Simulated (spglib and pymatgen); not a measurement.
Simulated powder pattern, Cu Kα, λ = 1.54184 Å (kinematic, ideal powder, no thermal factors, no anomalous dispersion; the 14 strongest lines at most, above 1 %, up to 2θ = 90°):

| 2θ (°) | I/Imax (%) |
|---|---|
| 23.32 | 53 |
| 26.24 | 100 |
| 28.28 | 36 |
| 31.84 | 99 |
| 32.21 | 64 |
| 33.17 | 49 |
| 34.74 | 56 |
| 35.98 | 33 |
| 39.82 | 27 |
| 46.12 | 29 |
| 47.82 | 28 |
| 51.45 | 26 |
| 52.69 | 33 |
| 57.76 | 23 |

**Question.** Which structure gives this pattern?
(A) Nb2Cu3O8, P-1 (No. 2), a = 5.2590 Å, b = 5.5257 Å, c = 6.2142 Å, α = 73.53°, β = 81.79°, γ = 66.66°
(B) Mn3Nb6O11, P-3m1 (No. 164), a = b = 6.1212 Å, c = 7.6582 Å, α = β = 90.00°, γ = 120.00°
(C) CuSeO3, Pnma (No. 62), a = 6.1516 Å, b = 7.3068 Å, c = 5.4768 Å, α = β = γ = 90.00°
(D) Li(CuO)2, Pnma (No. 62), a = 5.6653 Å, b = 2.8485 Å, c = 12.3573 Å, α = β = γ = 90.00°

**Answer.** A, Nb2Cu3O8, P-1 (No. 2), a = 5.2590 Å, b = 5.5257 Å, c = 6.2142 Å, α = 73.53°, β = 81.79°, γ = 66.66°

Other candidates: Li(CuO)2, DFT-relaxed, Materials Project mp-18162; Mn3Nb6O11, DFT-relaxed, Materials Project mp-31908; CuSeO3, DFT-relaxed, Materials Project mp-22414.

The structure is the DFT-relaxed one (GGA, GGA+U or r2SCAN) of Materials Project entry mp-1103953. (spglib and pymatgen; tolerance 0.01 Å.)
